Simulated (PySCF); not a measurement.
Cl₂H₂NTi, SMILES [NH2][Ti]([Cl])[Cl] (connectivity only; charge and spin as stated), neutral, multiplicity 2. Atoms are numbered in the order given.

```xyz
6

Ti     0.0000     0.0000     0.2404
Cl     0.0000     1.9807    -0.7452
Cl     0.0000    -1.9807    -0.7452
N      0.0000     0.0000     2.0967
H      0.0000    -0.8337     2.6860
H      0.0000     0.8337     2.6860
```
Charge 0, spin multiplicity 2.

Geometry: r2SCAN-D4/def2-SVP. The multiplicity is an assumed one; no other spin state was optimised. The isomer is the one that the SMILES or the coordinates give; other isomers of the formula were not compared. The values are those of a single conformer.

All values below come from TDA-PBE/def2-SVPD run with PySCF 2.14.0.

Vertical excitations. Gas-phase values at a fixed geometry.

Computed excitation energies, oscillator strengths and character:
```csv
state,energy (eV),λ (nm),f,main pairs
root 1,0.74,1666,0.000,α HOMO→LUMO 100 %
root 2,1.32,938,0.001,α HOMO→LUMO+1 99 %
root 3,1.33,929,0.001,α HOMO→LUMO+2 100 %
root 4,2.12,586,0.003,α HOMO→LUMO+3 100 %
root 5,3.56,349,0.000,"α HOMO−1→LUMO 94 %, β HOMO→LUMO 6 %"
root 6,3.73,332,0.001,"α HOMO−1→LUMO+2 55 %, β HOMO→LUMO+3 38 %"
root 7,3.84,323,0.000,"α HOMO→LUMO+4 91 %, β HOMO→LUMO+3 6 %"
root 8,3.85,322,0.000,"α HOMO−1→LUMO+1 94 %, β HOMO→LUMO+2 5 %"
root 9,3.95,314,0.000,"α HOMO−1→LUMO 6 %, β HOMO→LUMO 94 %"
root 10,4.20,295,0.000,"α HOMO→LUMO+5 6 %, β HOMO→LUMO+1 90 %"
```
Unrestricted roots are not spin-pure.
